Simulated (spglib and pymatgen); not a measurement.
# EuNbO4 in C2/c

Space group C2/c (No. 15); a = 7.1928 Å, b = 11.1275 Å, c = 5.1665 Å, α = γ = 90.00°, β = 131.30°

```csv
atom,site,symmetry,x,y,z
Eu,4e,2,0.0000,0.1285,0.2500
Nb,4e,2,0.0000,0.6061,0.2500
O,8f,1,0.3414,0.2113,0.3345
O,8f,1,0.2417,0.4696,0.1996
```

Problem. Expand the sites to the full conventional cell.

Solution. 24 atoms, in fractional coordinates:

```csv
atom,x,y,z
Eu,0.0000,0.1285,0.2500
Eu,0.0000,0.8715,0.7500
Eu,0.5000,0.3715,0.7500
Eu,0.5000,0.6285,0.2500
Nb,0.0000,0.3939,0.7500
Nb,0.0000,0.6061,0.2500
Nb,0.5000,0.1061,0.2500
Nb,0.5000,0.8939,0.7500
O,0.1586,0.2887,0.6655
O,0.1586,0.7113,0.1655
O,0.3414,0.2113,0.3345
O,0.3414,0.7887,0.8345
O,0.6586,0.2113,0.1655
O,0.6586,0.7887,0.6655
O,0.8414,0.2887,0.8345
O,0.8414,0.7113,0.3345
O,0.2417,0.4696,0.1996
O,0.2417,0.5304,0.6996
O,0.2583,0.0304,0.8004
O,0.2583,0.9696,0.3004
O,0.7417,0.0304,0.6996
O,0.7417,0.9696,0.1996
O,0.7583,0.4696,0.3004
O,0.7583,0.5304,0.8004
```

Coordinates from mp-12646 of the Materials Project (computed, not measured). By spglib and pymatgen, symprec 0.01 Å.
